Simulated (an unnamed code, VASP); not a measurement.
# Cross-check of Ge (Germanium) between VASP and the unnamed code, part 2 of 2

Wanted: the spread between two codes on one cell, functional and k mesh.

VASP 6.6.1 and the unnamed code.

So far, pressure (GPa): step 2 (VASP: band structure, PBE) 3.29; step 4 (differences) 3.81.

**6. VASP: band structure, r2SCAN**

Level of this step: r2SCAN; plane waves and PAW (Ge_d) (VASP).

The same cell, functional, mesh and smearing now go to VASP, with its own data sets and cutoff.

File INCAR:

```
SYSTEM = Ge
PREC = Accurate
ENCUT = 410
EDIFF = 1E-06
NELM = 100
ISMEAR = 0
SIGMA = 0.02
LREAL = .FALSE.
ALGO = Normal
METAGGA = R2SCAN
LASPH = .TRUE.
NBANDS = 26
LORBIT = 11
LWAVE = .FALSE.
LCHARG = .FALSE.
KPAR = 4
```

File POSCAR:

```
Ge
1.0
    0.0000000000      2.8289100000      2.8289100000
    2.8289100000      0.0000000000      2.8289100000
    2.8289100000      2.8289100000      0.0000000000
Ge
2
Direct
    0.0000000000      0.0000000000      0.0000000000
    0.2500000000      0.2500000000      0.2500000000
```

File KPOINTS:

```
Automatic mesh
0
Gamma
4 4 4
0 0 0
```

File KPOINTS_OPT:

```
Line mode
16
Line-mode
Reciprocal
  0.00000000   0.00000000   0.00000000 GAMMA
  0.50000000   0.00000000   0.50000000 X

  0.50000000   0.00000000   0.50000000 X
  0.50000000   0.25000000   0.75000000 W

  0.50000000   0.25000000   0.75000000 W
  0.37500000   0.37500000   0.75000000 K

  0.37500000   0.37500000   0.75000000 K
  0.00000000   0.00000000   0.00000000 GAMMA

  0.00000000   0.00000000   0.00000000 GAMMA
  0.50000000   0.50000000   0.50000000 L

  0.50000000   0.50000000   0.50000000 L
  0.62500000   0.25000000   0.62500000 U

  0.62500000   0.25000000   0.62500000 U
  0.50000000   0.25000000   0.75000000 W

  0.50000000   0.25000000   0.75000000 W
  0.50000000   0.50000000   0.50000000 L

  0.50000000   0.50000000   0.50000000 L
  0.37500000   0.37500000   0.75000000 K

  0.62500000   0.25000000   0.62500000 U
  0.50000000   0.00000000   0.50000000 X
```

Potentials, in the order of the species: Ge_d (PBE family, release 64).

The run is started by

```console
$ mpirun -np 4 vasp_std
```

Numbers of over 12 decimals in the logs are rounded to 6 here.

What it wrote:

```text
[banner, memory and clock lines left out]
running    4 mpi-ranks, on    1 nodes
[...]
|                                                                             |
|               ----> ADVICE to this user running VASP <----                  |
|                                                                             |
|     You enforced a specific xc type in the INCAR file but a different       |
|     [... a line on the potential file left out ...]
|     I HOPE YOU KNOW WHAT YOU ARE DOING!                                     |
|                                                                             |

 LDA part: xc-table for (None), standard interpolation
 POSCAR, INCAR and KPOINTS ok, starting setup
[...]
entering main loop
       N       E                     dE             d eps       ncg     rms          rms(c)
DAV:   1     0.156845331122E+03    0.15685E+03   -0.11801E+04   516   0.271E+03
DAV:   2    -0.409003905949E+01   -0.16094E+03   -0.15335E+03   424   0.483E+02
[...]
1 F= -.27493534E+02 E0= -.27493534E+02  d E =-.562539E-47
 Start KPOINTS_OPT (optional k-point list driver)
k-point batch [1-8\160]
       N       E                     dE             ncg
DAV:   1    -0.168494180853E+04   -0.28860E+04      526
DAV:   2    -0.302265779376E+04   -0.13377E+04      424
DAV:   3    -0.323633736643E+04   -0.21368E+03      424
DAV:   4    -0.324207636052E+04   -0.57390E+01      446
DAV:   5    -0.324215530755E+04   -0.78947E-01      444
DAV:   6    -0.324215721259E+04   -0.19050E-02      444
DAV:   7    -0.324215727947E+04   -0.66881E-04      442
DAV:   8    -0.324215728226E+04   -0.27914E-05      410
DAV:   9    -0.324215728237E+04   -0.11631E-06      276
[...]
k-point batch [153-160\160]
       N       E                     dE             ncg
DAV:   1    -0.183277613672E+04   -0.89252E+04      532
DAV:   2    -0.315743353129E+04   -0.13247E+04      416
DAV:   3    -0.336513016368E+04   -0.20770E+03      516
DAV:   4    -0.337117663472E+04   -0.60465E+01      446
DAV:   5    -0.337125899018E+04   -0.82355E-01      500
DAV:   6    -0.337126103506E+04   -0.20449E-02      456
DAV:   7    -0.337126111109E+04   -0.76035E-04      490
DAV:   8    -0.337126111439E+04   -0.32984E-05      396
DAV:   9    -0.337126111453E+04   -0.14208E-06      244
```

Parts of OUTCAR (step 6):

```text
  Total        0.1164545      0.1164545      0.1164545     -0.0000000     -0.0000000     -0.0000000
  in kB        4.1207806      4.1207806      4.1207806     -0.0000000     -0.0000000     -0.0000000
  external PRESSURE =       4.1207806 kB  Pullay stress =       0.0000000 kB

  FREE ENERGIE OF THE ION-ELECTRON SYSTEM (eV)
  ---------------------------------------------------
  free  energy   TOTEN  =       -27.4935340545 eV

  energy  without entropy=      -27.4935340545  energy(sigma->0) =      -27.49353405

[... 3 parts as in an earlier step ...]

[... 1 further part left out ...]
[key lines of the parts left out:]
E-fermi :   5.0378
```

The run ends at a pressure of 0.41 GPa.

**7. Side by side**

What differs besides the data sets and the points named for the pairs above, as far as they apply: VASP keeps PBE cores, the unnamed code makes them for the functional; the cutoff is 500 eV in the unnamed code and 410 eV in VASP. Total energies have different zeros and are not compared.

Both answers:

| quantity | unnamed code | VASP | difference |
| --- | --- | --- | --- |
| pressure (GPa) | 0.68 | 0.41 | +0.27 |
| pressure without the unnamed code's Pulay correction (GPa) | 0.63 | 0.41 | +0.22 |
| gap over the path points (eV) | 0.453 | 0.410 | +0.042 |

Levels at points of the path, from each program's valence-band top (eV; 3 filled, then empty):

| k (reciprocal lattice) | unnamed code | VASP |
| --- | --- | --- |
| 0.000 0.000 0.000 | 0.00 0.00 0.00 0.45 2.72 2.72 | 0.00 0.00 0.00 0.41 2.70 2.70 |
| 0.167 0.000 0.167 | -3.16 -1.35 -1.35 1.77 3.10 4.68 | -3.18 -1.35 -1.35 1.76 3.07 4.67 |
| 0.333 0.000 0.333 | -6.37 -2.73 -2.73 0.86 2.24 7.77 | -6.38 -2.74 -2.74 0.85 2.22 7.76 |
| 0.500 0.000 0.500 | -9.21 -3.23 -3.23 0.97 0.97 10.12 | -9.21 -3.23 -3.23 0.96 0.96 10.10 |
| 0.500 0.083 0.583 | -9.18 -3.48 -3.48 1.55 1.55 9.11 | -9.19 -3.48 -3.48 1.54 1.54 9.09 |
| 0.500 0.183 0.683 | -9.12 -3.94 -3.94 3.32 3.32 6.58 | -9.13 -3.95 -3.95 3.31 3.31 6.57 |
| 0.500 0.250 0.750 | -9.10 -4.06 -4.06 4.70 4.70 5.05 | -9.11 -4.06 -4.06 4.67 4.67 5.04 |
| 0.450 0.300 0.750 | -8.75 -4.34 -3.53 2.92 4.58 6.11 | -8.76 -4.34 -3.53 2.90 4.56 6.10 |
| 0.408 0.342 0.750 | -8.61 -4.47 -2.97 1.75 4.45 7.21 | -8.62 -4.47 -2.98 1.73 4.44 7.20 |
| 0.350 0.350 0.700 | -8.31 -4.61 -2.57 1.56 5.49 7.20 | -8.32 -4.61 -2.58 1.55 5.47 7.17 |

Among the levels compared at these points, filled levels agree within 14 meV and empty ones within 42 meV. The unnamed code's pressure holds a Pulay correction of 0.05 GPa; VASP's holds none.

**8. The unnamed code: band structure, PBE, spin-orbit coupling**

A single point gives forces, pressure and levels at one fixed geometry, so differences don't come from the geometry; what else differs is listed under the comparison.

File input.yaml:

```yaml
crystal:
  lattice:
    - [0.0, 2.82891, 2.82891]
    - [2.82891, 0.0, 2.82891]
    - [2.82891, 2.82891, 0.0]
  atoms:
    - { symbol: Ge, position: [0.0, 0.0, 0.0] }
    - { symbol: Ge, position: [0.25, 0.25, 0.25] }
hamiltonian:
  xc: pbe
  pseudopotentials: { kind: paw_fr }
magnetization:
  noncollinear: true
  spin_orbit: true
kpoints:
  mp_grid: { grid: [6, 6, 6] }
  band_path:
    path:
      - [0.0, 0.0, 0.0]
      - [0.16667, 0.0, 0.16667]
      - [0.33333, 0.0, 0.33333]
      - [0.5, 0.0, 0.5]
      - [0.5, 0.08333, 0.58333]
      - [0.5, 0.18333, 0.68333]
      - [0.5, 0.25, 0.75]
      - [0.45, 0.3, 0.75]
      - [0.40833, 0.34167, 0.75]
      - [0.35, 0.35, 0.7]
      - [0.225, 0.225, 0.45]
      - [0.075, 0.075, 0.15]
      - [0.03333, 0.03333, 0.03333]
      - [0.23333, 0.23333, 0.23333]
      - [0.4, 0.4, 0.4]
      - [0.51667, 0.46667, 0.51667]
      - [0.55833, 0.38333, 0.55833]
      - [0.60833, 0.28333, 0.60833]
      - [0.60833, 0.25, 0.64167]
      - [0.55833, 0.25, 0.69167]
      - [0.51667, 0.25, 0.73333]
      - [0.5, 0.3, 0.7]
      - [0.5, 0.38333, 0.61667]
      - [0.5, 0.48333, 0.51667]
      - [0.475, 0.475, 0.55]
      - [0.425, 0.425, 0.65]
      - [0.38333, 0.38333, 0.73333]
      - [0.59167, 0.18333, 0.59167]
      - [0.55, 0.1, 0.55]
      - [0.5, 0.0, 0.5]
    npoints: 1
scf:
  occupations: { method: gaussian, width: 0.02 }
  n_extra_bands: 14
output:
  forces: true
  stress: true
  eigenvalues: true
```

The run is started by

```console
$ dft run input.yaml --threads 2 --pin off --max-ram 4608MiB --backend cpu --events-out ev --progress --plain --runs-dir out
```

What it wrote:

```text
[...]
non-collinear run that drives no moment, with spin-orbit: no starting moment large enough to seed its density (crystal.atoms[].spin), no starting occupations that ask for one, no magnetisation constraint and no magnetic field, so the semilocal B_xc is pinned to zero
Crystal: 2 atoms, lattice volume = 45.278 Å³
[...]
k-point 1: bands = [... 24 lower, 7.9664, 7.9664, 8.1557, 8.1557, 9.5396, 9.5396, 11.7508, 11.7508, ... 10 higher]
  k-point 2: bands = [... 24 lower, 7.3224, 7.3224, 7.5086, 7.5086, 8.9921, 8.9921, 12.2961, 12.2961, ... 10 higher]
  k-point 15: bands = [... 24 lower, 4.8179, 4.8179, 4.8867, 4.8867, 11.2496, 11.2496, 11.3110, 11.3110, ... 10 higher]
[key lines of the parts left out:]
SCF converged after 8 iterations
Magnetization: |M| = 0.0000 μB,  M = (+0.0000, +0.0000, +0.0000) μB
Free energy (F): -8590.095952 eV
Fermi energy:    8.682601 eV
P = ⅓ Tr σ = 3.7608 GPa (37.608 kbar)
```

It took 6.1 s on 2 threads of Arm Neoverse V2, shared host; peak memory 0.41 GiB; 12 s of CPU time.

**9. VASP: band structure, PBE, spin-orbit coupling**

The same cell, functional, mesh and smearing now go to VASP, with its own data sets and cutoff.

INCAR, as its differences from that of step 6:

```diff
@@ -9,5 +9,9 @@
 ALGO = Normal
-METAGGA = R2SCAN
+GGA = PE
+LNONCOLLINEAR = .TRUE.
+MAGMOM = 0 0 0 0 0 0
+NBANDS = 40
+GGA_COMPAT = .FALSE.
 LASPH = .TRUE.
-NBANDS = 26
+LSORBIT = .TRUE.
 LORBIT = 11
```

POSCAR is that of step 6.

File KPOINTS:

```
Automatic mesh
0
Gamma
6 6 6
0 0 0
```

KPOINTS_OPT is that of step 6.

The run is started by

```console
$ mpirun -np 4 vasp_ncl
```

What it wrote:

```text
[... set-up lines as in an earlier step ...]
 entering main loop
       N       E                     dE             d eps       ncg     rms          rms(c)
DAV:   1     0.248898314208E+03    0.24890E+03   -0.11830E+04  1536   0.341E+03
DAV:   2     0.360121463494E+02   -0.21289E+03   -0.20496E+03  1280   0.779E+02
DAV:   3    -0.661325479721E+01   -0.42625E+02   -0.42194E+02  1424   0.188E+02
DAV:   4    -0.902318918951E+01   -0.24099E+01   -0.24057E+01  1472   0.534E+01
[...]
DAV:  11    -0.898291727273E+01   -0.62291E-05   -0.80615E-06  1472   0.308E-02    0.447E-03
DAV:  12    -0.898291961044E+01   -0.23377E-05   -0.27735E-06  1160   0.994E-03    0.188E-03
DAV:  13    -0.898291972192E+01   -0.11148E-06   -0.53597E-08   880   0.255E-03
   1 F= -.89829197E+01 E0= -.89828675E+01  d E =-.104486E-03  mag=     0.0000     0.0000    -0.0000
 Start KPOINTS_OPT (optional k-point list driver)
k-point batch [1-16\160]
       N       E                     dE             ncg
DAV:   1    -0.224872627328E+04   -0.82646E+04     1584
DAV:   2    -0.556216247125E+04   -0.33134E+04     1280
DAV:   3    -0.624341741949E+04   -0.68125E+03     1440
DAV:   4    -0.628119967978E+04   -0.37782E+02     1464
[...]
DAV:   8    -0.628193952402E+04   -0.37760E-04     1576
DAV:   9    -0.628193952567E+04   -0.16465E-05     1224
DAV:  10    -0.628193952577E+04   -0.95730E-07      888
[...]
k-point batch [145-160\160]
       N       E                     dE             ncg
DAV:   1    -0.240882511274E+04   -0.16522E+05     1592
DAV:   2    -0.573795842626E+04   -0.33291E+04     1288
DAV:   3    -0.639384544586E+04   -0.65589E+03     1488
DAV:   4    -0.643059803146E+04   -0.36753E+02     1440
[...]
DAV:   8    -0.643137119954E+04   -0.46689E-04     1472
DAV:   9    -0.643137120196E+04   -0.24136E-05     1232
DAV:  10    -0.643137120210E+04   -0.14750E-06      856
```

Parts of OUTCAR (step 9):

```text
  Total        0.9516217      0.9516217      0.9516217     -0.0000000      0.0000000     -0.0000000
  in kB       33.6734446     33.6734446     33.6734446     -0.0000000      0.0000000     -0.0000000
  external PRESSURE =      33.6734446 kB  Pullay stress =       0.0000000 kB

  FREE ENERGIE OF THE ION-ELECTRON SYSTEM (eV)
  ---------------------------------------------------
  free  energy   TOTEN  =        -8.9829197219 eV

  energy  without entropy=       -8.9828152357  energy(sigma->0) =       -8.98286748

 magnetization (x)
# of ion       s       p       d       tot
------------------------------------------
    1        0.000   0.000  -0.000   0.000
    2        0.000   0.000  -0.000   0.000
--------------------------------------------------
tot          0.000   0.000  -0.000   0.000

 magnetization (y)
# of ion       s       p       d       tot
------------------------------------------
    1       -0.000   0.000  -0.000   0.000
    2       -0.000   0.000  -0.000   0.000
--------------------------------------------------
tot         -0.000   0.000  -0.000   0.000

 magnetization (z)
# of ion       s       p       d       tot
------------------------------------------
    1       -0.000   0.000  -0.000   0.000
    2        0.000   0.000  -0.000  -0.000
--------------------------------------------------
tot         -0.000   0.000  -0.000   0.000

[... 2 parts as in an earlier step ...]

[... 2 further parts left out ...]
[key lines of the parts left out:]
E-fermi :   5.0977
```

At this level the cell is under a pressure of 3.4 GPa, so at these settings it is away from equilibrium.

**10. Comparison**

What differs besides the data sets and the points named for the pairs above, as far as they apply: spin-orbit coupling enters by fully relativistic files in the unnamed code and inside the spheres in VASP. Total energies have different zeros and are not compared.

The two programs side by side:

| quantity | unnamed code | VASP | difference |
| --- | --- | --- | --- |
| pressure (GPa) | 3.76 | 3.37 | +0.39 |

Levels from 3 eV below to 2 eV above the Fermi level differ by 3 meV r.m.s. and 5 meV at most; each VASP level is matched to the nearest of the unnamed code, which flatters the figure a little.

**11. Outcome**

| Quantity | Value |
| --- | --- |
| difference in gap over the path points (band structure, PBE) | -0.0053 eV |
| difference in pressure (band structure, PBE) | 0.52 GPa |
| difference in gap over the path points (band structure, r2SCAN) | 0.042 eV |
| r.m.s. difference of levels near the Fermi level (band structure, PBE, spin-orbit coupling) | 3.3 meV |

The difference in gap over the path points is 0.042 eV (band structure, r2SCAN), within the 0.08 eV picked in this series as the mark of a large difference. 1 further run of this series is not shown here. Such differences can come from data sets, numerical settings and the points named under the comparisons, not from the functional's error against experiment.

[Lines on the potential files, build, host, timing and source positions are cut from VASP's logs without a mark.]

[Logs are printed without paths, hosts, clocks, repeated set-up lines and the standing remarks that a program may print on its own settings, such as how far it seeks lower states.]

[Hosts, paths, dates, database ids (printed as entryN), source tags and the programs' standing remarks are cut or masked in the printed files.]
